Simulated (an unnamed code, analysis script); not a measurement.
## Easy axis and orbital moments of a free-standing square Re monolayer, spacing 3.069 Å

Which way do the moments of a free-standing square Re monolayer, spacing 3.069 Å point, and how firm is the answer?

Method: PBEsol, PAW set soft_1 (files made for PBE), in the unnamed code.

This is a report of a sequence of runs, with most program output left out.

### Step 1. The structure

The cell holds 1 atom: 1 Re. Cell: a = 3.069 Å, b = 3.069 Å, c = 14.000 Å, α = 90.0°, β = 90.0°, γ = 90.0°. An idealised lattice of chosen spacing, in vacuum. Vacuum lies along c.

### Step 2. The collinear state

First a free collinear run, to see which state the typed moments lead to.

input.yaml reads:

```yaml
crystal:
  lattice:
    - [3.069, 0.0, 0.0]
    - [0.0, 3.069, 0.0]
    - [0.0, 0.0, 14.0]
  atoms:
    - { symbol: Re, position: [0.0, 0.0, 0.5], spin: 1.0 }
magnetization:
  spin_polarized: true
kpoints:
  mp_grid: { grid: [7, 7, 1] }
hamiltonian:
  xc: pbesol
  pseudopotentials: { kind: paw, paw: { folder: soft_1 }, xc_functional: pbe }
scf:
  occupations: { method: fermi_dirac, width: 0.1 }
  max_iter: 120
  convergence: { dr2_threshold: 1.0e-08 }
  lower_state_search: "off"
```

On the command line:

```bash
$ dft run input.yaml --threads 4 --pin off --max-ram 8192MiB --backend cpu --events-out ev --progress --plain --runs-dir out
```

Elapsed: 1.1 s, on 4 threads of Arm Neoverse V2, shared host; peak memory 0.32 GiB; 3.4 s of CPU time.

Spin moment in the atom's sphere by atom:

```tsv
atom	spin moment in the atom's sphere (μB)
Re1	2.07
```

The run ends ferromagnetic, with a net moment of 2.56 μB a cell. With one Re atom carrying the moment, parallel order of its images is forced by the cell, not found.

### Step 3. Denser mesh

Levels at the Fermi energy are partly filled, so moments and energy differences can hang on the k-mesh, and the state is solved again on a denser one.

input.yaml, the sections that differ from step 2:

```yaml
crystal:
  lattice:
    - [3.069, 0.0, 0.0]
    - [0.0, 3.069, 0.0]
    - [0.0, 0.0, 14.0]
  atoms:
    - { symbol: Re, position: [0.0, 0.0, 0.5], spin: 2.07 }
kpoints:
  mp_grid: { grid: [18, 18, 1] }
basis:
  ecutwfc: 420.0
checkpoint:
  read: start
  write: ck
  compress: false
  write_wavefunctions: false
  write_every: 100000
# magnetization, hamiltonian, scf: as in step 2
```

It took 2.2 s on 4 threads; peak memory 0.45 GiB; 7.9 s of CPU time.

Spin moment in the atom's sphere by atom:

```tsv
atom	spin moment in the atom's sphere (μB)
Re1	1.54
```

The run ends ferromagnetic, with a net moment of 1.92 μB a cell, against 2.56 μB on the first mesh.

The folder named start holds the saved collinear state.

### Step 4. Moments along the normal, mesh 12×12×1

Spin–orbit coupling ties the moments to the lattice. One self-consistent run is made for each direction, alike in all else, and the energies are subtracted.

input.yaml, the sections that differ from step 3:

```yaml
crystal:
  lattice:
    - [3.069, 0.0, 0.0]
    - [0.0, 3.069, 0.0]
    - [0.0, 0.0, 14.0]
  atoms:
    - { symbol: Re, position: [0.0, 0.0, 0.5], spin: 1.54, spin_axis: [0.0, 0.0, 1.0] }
kpoints:
  mp_grid: { grid: [12, 12, 1] }
hamiltonian:
  xc: pbesol
  noncollinear_xc: locally_collinear
  pseudopotentials: { kind: paw_fr, paw: { folder: soft_1 }, xc_functional: pbe }
magnetization:
  noncollinear: true
  spin_orbit: true
output:
  hubbard: { sites: [{ species: Re, l: d }] }
# scf, basis: as in step 3
# checkpoint: removed
```

On the command line:

```bash
$ dft run input.yaml --threads 1 --pin off --max-ram 2048MiB --backend cpu --events-out ev --progress --plain --runs-dir out
```

The job ended after 33 s (1 thread; peak memory 0.55 GiB).

It ends ferromagnetic, with 1.25 μB on the largest site. The orbital moment of Re no. 1 has a size of 0.025 μB.

Orbital moment of the d or f shell by atom:

```tsv
atom	x (μB)	y (μB)	z (μB)	size
Re1	0.0000	0.0000	0.0251	0.0251
```

### Step 5. Moments in plane, along a, mesh 12×12×1

Edit input.yaml of step 4 so:

```diff
@@ -6,3 +6,3 @@
   atoms:
-    - { symbol: Re, position: [0.0, 0.0, 0.5], spin: 1.54, spin_axis: [0.0, 0.0, 1.0] }
+    - { symbol: Re, position: [0.0, 0.0, 0.5], spin: 1.54, spin_axis: [1.0, 0.0, 0.0] }
 kpoints:
```

The job ended after 57 s (1 thread; peak memory 0.64 GiB).

It ends ferromagnetic, with 1.23 μB on the largest site, 7.69 meV from the first direction. The orbital moment of Re no. 1 has a size of 0.22 μB.

Between step 4 and this run (direction in plane, along a) the value for the largest orbital moment of the d or f shell moves from 0.0251 μB to 0.217 μB (+767 %).

### Step 6. Moments in plane, across a, mesh 12×12×1

Edit input.yaml of step 5 so:

```diff
@@ -6,3 +6,3 @@
   atoms:
-    - { symbol: Re, position: [0.0, 0.0, 0.5], spin: 1.54, spin_axis: [1.0, 0.0, 0.0] }
+    - { symbol: Re, position: [0.0, 0.0, 0.5], spin: 1.54, spin_axis: [0.0, 1.0, 0.0] }
 kpoints:
```

Elapsed: 57 s, on 1 thread; peak memory 0.65 GiB.

It ends ferromagnetic, with 1.23 μB on the largest site, 7.69 meV from the first direction. The orbital moment of Re no. 1 has a size of 0.22 μB.

Between step 4 and this run (direction in plane, across a) the value for the largest orbital moment of the d or f shell moves from 0.0251 μB to 0.217 μB (+767 %).

### Step 7. Moments along the normal, mesh 18×18×1

The anisotropy is a small difference of large sums over k, so the mesh is changed to 18×18×1.

Edit input.yaml of step 6 so:

```diff
@@ -6,5 +6,5 @@
   atoms:
-    - { symbol: Re, position: [0.0, 0.0, 0.5], spin: 1.54, spin_axis: [0.0, 1.0, 0.0] }
+    - { symbol: Re, position: [0.0, 0.0, 0.5], spin: 1.54, spin_axis: [0.0, 0.0, 1.0] }
 kpoints:
-  mp_grid: { grid: [12, 12, 1] }
+  mp_grid: { grid: [18, 18, 1] }
 hamiltonian:
```

The job ended after 58 s (1 thread; peak memory 0.67 GiB).

It ends ferromagnetic, with 1.32 μB on the largest site. The orbital moment of Re no. 1 has a size of 0.033 μB.

Between step 4 and this run (k-mesh 18×18×1) the value for the largest orbital moment of the d or f shell moves from 0.0251 μB to 0.0328 μB (+31 %).

### Step 8. Force theorem on 18×18×1

The force theorem adds spin–orbit coupling to the states of one collinear run, with charge and longitudinal magnetisation frozen, and gives all directions at once.

input.yaml, the sections that differ from step 7:

```yaml
crystal:
  lattice:
    - [3.069, 0.0, 0.0]
    - [0.0, 3.069, 0.0]
    - [0.0, 0.0, 14.0]
  atoms:
    - { symbol: Re, position: [0.0, 0.0, 0.5], spin: 1.54 }
magnetization:
  spin_polarized: true
hamiltonian:
  xc: pbesol
  pseudopotentials: { kind: paw, paw: { folder: soft_1 }, xc_functional: pbe }
output:
  eigenstates:
    nscf_kmesh: { grid: [18, 18, 1] }
    top_band: c60
    magnetocrystalline_anisotropy:
      directions:
        - [0, 0, 1]
        - [1.0, 0.0, 0.0]
        - [0.0, 1.0, 0.0]
        - [0.707107, 0.0, 0.707107]
checkpoint:
  read: start
# kpoints, scf, basis: as in step 7
```

It took 73 s on 1 thread; peak memory 0.62 GiB.

magnetocrystalline_anisotropy.tsv:

```text
# direction_x	direction_y	direction_z	energy_mev	energy_tetrahedra_mev	beyond_first_order_mev	atom_0_mev	spread_mev	spread_tetrahedra_mev	orbital_0_along_direction_mub
# format = dft-magnetocrystalline-anisotropy/3
# nscf_kmesh_grid = 18 18 1
# nscf_kmesh_shift = 0 0 0
# n_bands = 68
# occupation_method = fermi_dirac
# smearing_width_ev = 0.1
# xc_rung = gga
# a1_ang = 3.069 0 0
# a2_ang = 0 3.069 0
# a3_ang = 0 0 14
# atom = 0 Re 0 0 0.5
# kernel_functional = own
# kernel_scale = 1.12848
# goldstone_residual = 0.0452903
# bands_end_over_fermi_ev = 33.5036
# easy_direction_run = 0
# easy_direction_tetrahedra = 0
0	0	1	0	0	0.357992	0	0	0	0.00617914
1	0	0	7.2195	4.53861	1.33122	0.286449	1.4684	4.41059	0.115109
0	1	0	7.2195	4.53861	1.33122	0.286449	1.4684	4.41059	0.115109
0.707107	0	0.707107	3.61729	2.26202	0.756357	0.316381	0.980057	4.85106	0.0600588
```

### Step 9. Force theorem on 23×23×1

The anisotropy is a small difference of large sums over k, so the mesh is changed to 23×23×1.

Edit input.yaml of step 8 so:

```diff
@@ -10,3 +10,3 @@
 kpoints:
-  mp_grid: { grid: [18, 18, 1] }
+  mp_grid: { grid: [23, 23, 1] }
 hamiltonian:
@@ -23,3 +23,3 @@
   eigenstates:
-    nscf_kmesh: { grid: [18, 18, 1] }
+    nscf_kmesh: { grid: [23, 23, 1] }
     top_band: c60
```

Wall time 1.8 min (1 thread); peak memory 0.77 GiB.

magnetocrystalline_anisotropy.tsv:

```text
# direction_x	direction_y	direction_z	energy_mev	energy_tetrahedra_mev	beyond_first_order_mev	atom_0_mev	spread_mev	spread_tetrahedra_mev	orbital_0_along_direction_mub
# format = dft-magnetocrystalline-anisotropy/3
# nscf_kmesh_grid = 23 23 1
# nscf_kmesh_shift = 0 0 0
# n_bands = 68
# occupation_method = fermi_dirac
# smearing_width_ev = 0.1
# xc_rung = gga
# a1_ang = 3.069 0 0
# a2_ang = 0 3.069 0
# a3_ang = 0 0 14
# atom = 0 Re 0 0 0.5
# kernel_functional = own
# kernel_scale = 1.12834
# goldstone_residual = 0.0452268
# bands_end_over_fermi_ev = 33.3959
# easy_direction_run = 0
# easy_direction_tetrahedra = 0
0	0	1	0	0	0.520504	0	0	0	0.00484598
1	0	0	7.14288	5.7181	1.38777	0.488377	2.4016	9.089	0.112013
0	1	0	7.14288	5.7181	1.38777	0.488377	2.4016	9.089	0.112013
0.707107	0	0.707107	3.50458	2.74908	0.866532	0.349778	1.06177	4.11704	0.0585611
```

Against step 8 (now k-mesh 23×23×1 and other dense mesh), the free energy moves by +0.9 meV an atom.

### Step 10. Moments along the normal, mesh 23×23×1

input.yaml, the sections that differ from step 9:

```yaml
crystal:
  lattice:
    - [3.069, 0.0, 0.0]
    - [0.0, 3.069, 0.0]
    - [0.0, 0.0, 14.0]
  atoms:
    - { symbol: Re, position: [0.0, 0.0, 0.5], spin: 1.54, spin_axis: [0.0, 0.0, 1.0] }
hamiltonian:
  xc: pbesol
  noncollinear_xc: locally_collinear
  pseudopotentials: { kind: paw_fr, paw: { folder: soft_1 }, xc_functional: pbe }
magnetization:
  noncollinear: true
  spin_orbit: true
output:
  hubbard: { sites: [{ species: Re, l: d }] }
# kpoints, scf, basis: as in step 9
# checkpoint: removed
```

It took 95 s on 1 thread; peak memory 0.77 GiB.

It ends ferromagnetic, with 1.33 μB on the largest site. The orbital moment of Re no. 1 has a size of 0.033 μB.

For the largest orbital moment of the d or f shell, step 4 gave 0.0251 μB; this run, with k-mesh 23×23×1, gives 0.0334 μB (+33 %).

### Step 11. Moments along the normal, mesh 31×31×1

The anisotropy is a small difference of large sums over k, so the mesh is changed to 31×31×1.

Edit input.yaml of step 10 so:

```diff
@@ -8,3 +8,3 @@
 kpoints:
-  mp_grid: { grid: [23, 23, 1] }
+  mp_grid: { grid: [31, 31, 1] }
 hamiltonian:
```

The job ended after 2.7 min (1 thread; peak memory 1 GiB).

It ends ferromagnetic, with 1.33 μB on the largest site. The orbital moment of Re no. 1 has a size of 0.035 μB.

The spin–orbit runs not shown (10) differ from those above in the direction alone.

### Step 12. Analysis

Moments typed tilted by 45 degrees turned away from that direction in at least one run, so that direction is left out.

Directions (Cartesian, up to a sign that does not matter): normal = (0, 0, 1); in plane, along a = (1, 0, 0); in plane, across a = (0, 1, 0).

Energies by direction:

```tsv
method	basis	mesh	smearing (eV)	E normal (meV/cell)	E in plane, along a (meV/cell)	E in plane, across a (meV/cell)	cost of the runs that converged (core minutes)
self-consistent	PAW set soft_1	12x12x1	0.1	0	7.694	7.694	3.548
self-consistent	PAW set soft_1	18x18x1	0.1	0	6.743	6.743	6.933
force theorem	PAW set soft_1	18x18x1	0.1	0	7.22	7.22	1.217
force theorem	PAW set soft_1	23x23x1	0.1	0	7.143	7.143	1.78
self-consistent	PAW set soft_1	23x23x1	0.1	0	7.283	7.283	11.33
self-consistent	PAW set soft_1	31x31x1	0.1	0	7.109	7.109	19.61
```

Atoms are numbered from 1 in the order of the input (the log counts from 0); those that repeat these sizes, with either sign, are left out. Spin and orbital moments of the d and f shells:

```tsv
method	basis	mesh	direction	atom	shell spin along it (μB)	orbital moment along it (μB)
self-consistent	PAW set soft_1	12x12x1	normal	Re no. 1	1.424	0.0251
self-consistent	PAW set soft_1	12x12x1	in plane, along a	Re no. 1	1.407	0.2173
self-consistent	PAW set soft_1	12x12x1	in plane, across a	Re no. 1	1.407	0.2173
self-consistent	PAW set soft_1	18x18x1	normal	Re no. 1	1.496	0.0328
self-consistent	PAW set soft_1	18x18x1	in plane, along a	Re no. 1	1.492	0.2278
self-consistent	PAW set soft_1	18x18x1	in plane, across a	Re no. 1	1.492	0.2278
self-consistent	PAW set soft_1	23x23x1	normal	Re no. 1	1.508	0.0334
self-consistent	PAW set soft_1	23x23x1	in plane, along a	Re no. 1	1.512	0.2226
self-consistent	PAW set soft_1	23x23x1	in plane, across a	Re no. 1	1.512	0.2226
self-consistent	PAW set soft_1	31x31x1	normal	Re no. 1	1.507	0.0346
self-consistent	PAW set soft_1	31x31x1	in plane, along a	Re no. 1	1.508	0.2241
self-consistent	PAW set soft_1	31x31x1	in plane, across a	Re no. 1	1.508	0.2241
```

### Step 13. Outcome

```
easy direction among those tried, spin–orbit part         : normal
hardest less easiest direction, mesh 31x31x1              : 7.11 meV a cell of 1 atom
orbital moment of Re no. 1 along its axis, moments normal : 0.0346 μB
```

The easy direction among those tried is normal, by 7.11 meV a cell against the hardest one tried, on the mesh 31x31x1. All levels agree on the spin–orbit part's easy direction. E(in plane, along a) − E(normal) runs from 6.74 to 7.69 meV over the levels, while their cost spans 1.2 to 20 core minutes. These are free energies at a smearing of 0.1 eV; extrapolated to zero smearing, E(in plane, along a) − E(normal) on the finest mesh is 4.27 meV in place of 7.11. The two directions in the plane give one energy. On Re no. 1 the orbital moment's part along the typed axis, for moments normal, is parallel to the spin, 2.3 % of it. Magnetic dipole terms are not in these energies. Point dipoles of the size of the site spins add -0.022 meV for «in plane, along a» and -0.022 meV for «in plane, across a» against «normal», which leaves the lowest direction as it is. All of this holds for the ferromagnetic order, the only one run; whether the real compound orders so is not tested. Energies are free energies at a smearing of 0.1 eV, and with partly filled levels differences shift, at times strongly, as the smearing goes to zero. The cell was taken as built, with atoms unrelaxed. In doubt: the program's search for lower states was switched off, so a lower magnetic state than those reached may exist.

[Logs and program files are shortened in this print: banners, set-up blocks, solver, clock and traceback lines can be left out without a mark of their own.]

[Logs are printed without paths, hosts, clocks, repeated set-up lines and the standing remarks that a program may print on its own settings, such as how far it seeks lower states.]

[Hosts, paths, dates, database ids (printed as entryN), source tags and the programs' standing remarks are cut or masked in the printed files.]
